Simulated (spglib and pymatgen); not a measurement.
**ZnSO4: one structure**

```yaml
crystal:
  lattice:
    - [8.60200, 0.00000, 0.00000]
    - [0.00000, 6.66786, 0.00000]
    - [0.00000, 0.00000, 4.75275]
  atoms:
    - { symbol: Zn, position: [0.50000, 0.50000, 0.50000] }
    - { symbol: Zn, position: [0.00000, 0.50000, 0.00000] }
    - { symbol: Zn, position: [0.00000, 0.00000, 0.00000] }
    - { symbol: Zn, position: [0.50000, 0.00000, 0.50000] }
    - { symbol: S, position: [0.32137, 0.75000, 0.97150] }
    - { symbol: S, position: [0.67863, 0.25000, 0.02850] }
    - { symbol: S, position: [0.17863, 0.25000, 0.47150] }
    - { symbol: S, position: [0.82137, 0.75000, 0.52850] }
    - { symbol: O, position: [0.62520, 0.43329, 0.16594] }
    - { symbol: O, position: [0.37480, 0.56671, 0.83406] }
    - { symbol: O, position: [0.87480, 0.56671, 0.66594] }
    - { symbol: O, position: [0.12520, 0.43329, 0.33406] }
    - { symbol: O, position: [0.12520, 0.06671, 0.33406] }
    - { symbol: O, position: [0.87480, 0.93329, 0.66594] }
    - { symbol: O, position: [0.37480, 0.93329, 0.83406] }
    - { symbol: O, position: [0.62520, 0.06671, 0.16594] }
    - { symbol: O, position: [0.87370, 0.75000, 0.23211] }
    - { symbol: O, position: [0.12630, 0.25000, 0.76789] }
    - { symbol: O, position: [0.62630, 0.25000, 0.73211] }
    - { symbol: O, position: [0.37370, 0.75000, 0.26789] }
    - { symbol: O, position: [0.64718, 0.75000, 0.54665] }
    - { symbol: O, position: [0.35282, 0.25000, 0.45335] }
    - { symbol: O, position: [0.85282, 0.25000, 0.04665] }
    - { symbol: O, position: [0.14718, 0.75000, 0.95335] }
```

### Question
Reduce this cell to its standard setting and name the space group.

### Answer
Orthorhombic, point group mmm, Pearson symbol oP24; the primitive cell holds 24 atoms. Sites, in one of the equivalent choices of origin:

Space group Pnma (No. 62); a = 8.602 Å, b = 6.668 Å, c = 4.753 Å, α = β = γ = 90.00°

| atom | site | symmetry | x | y | z |
|---|---|---|---|---|---|
| Zn | 4a | -1 | 0.0000 | 0.0000 | 0.0000 |
| S | 4c | .m. | 0.1786 | 0.2500 | 0.4715 |
| O | 8d | 1 | 0.1252 | 0.0667 | 0.3341 |
| O | 4c | .m. | 0.1263 | 0.2500 | 0.7679 |
| O | 4c | .m. | 0.3528 | 0.2500 | 0.4534 |

Structure: Materials Project mp-5126, relaxed with DFT. (spglib and pymatgen; tolerance 0.01 Å.)
